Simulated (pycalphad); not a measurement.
Computed with pycalphad from the COST 507 light-alloy database (1999), at 1 atm. The data set is of 1999 and partly superseded. Phase fractions are per mole of atoms.

Problem. Give the equilibrium state of Cu-92.55Mg (at.%) at 475 K.

Solution. 
```
T = 475.00 K, P = 101325 Pa, N = 1 mol of atoms
G = -18735 J/mol, H = 2451 J/mol, S = 44.60 J/(mol K)  (SER reference)
chemical potentials (J/mol): Cu -44590, Mg -16653
phase             fraction      x(Cu)      x(Mg)
HCP_A3              0.7765    3.6e-06     1.0000
CUMG2               0.2235     0.3333     0.6667
```

Problem. Give the equilibrium state of Cu-92.55Mg (at.%) at 800 K.

Solution. liquid, fraction 0.581, with 87.2 Mg at.%; hcp, fraction 0.419, with 99.96 Mg at.%.

Database names, with the compositions (at.%) that they take in these runs: CUMG2: Mg 67 Cu 33. HCP_A3 is hcp.
